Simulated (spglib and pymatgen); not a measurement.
An unreduced description of a crystal follows.

```xyz
5
Lattice="1.5246 0.0000 -4.5057 9.6489 0.0000 4.5057 -7.1113 -2.1452 4.5057" Properties=species:S:1:pos:R:3 pbc="T T T"
Cu     0.1872    -0.8597    -0.9060
Cu     4.8644    -0.8597     2.3014
Eu     1.7635    -0.8597     2.9505
Sn     5.1223    -0.8597     4.8796
Sn    -1.5953    -0.8597     1.0215
```

Question: Determine the space group and list the independent atoms.

Answer: Monoclinic, point group 2/m, Pearson symbol mS10; the primitive cell holds 5 atoms. Sites, in one of the equivalent choices of origin:

Space group C2/m (No. 12); a = 11.1735 Å, b = 4.2903 Å, c = 4.7566 Å, α = 90.00°, β = 108.69°, γ = 90.00°

| atom | site | symmetry | x | y | z |
|---|---|---|---|---|---|
| Eu | 2a | 2/m | 0.0000 | 0.0000 | 0.0000 |
| Cu | 4i | m | 0.2421 | 0.5000 | 0.1441 |
| Sn | 4i | m | 0.3590 | 0.0000 | 0.4281 |

Coordinates from mp-1069357 of the Materials Project (computed, not measured). (spglib and pymatgen; tolerance 0.01 Å.)
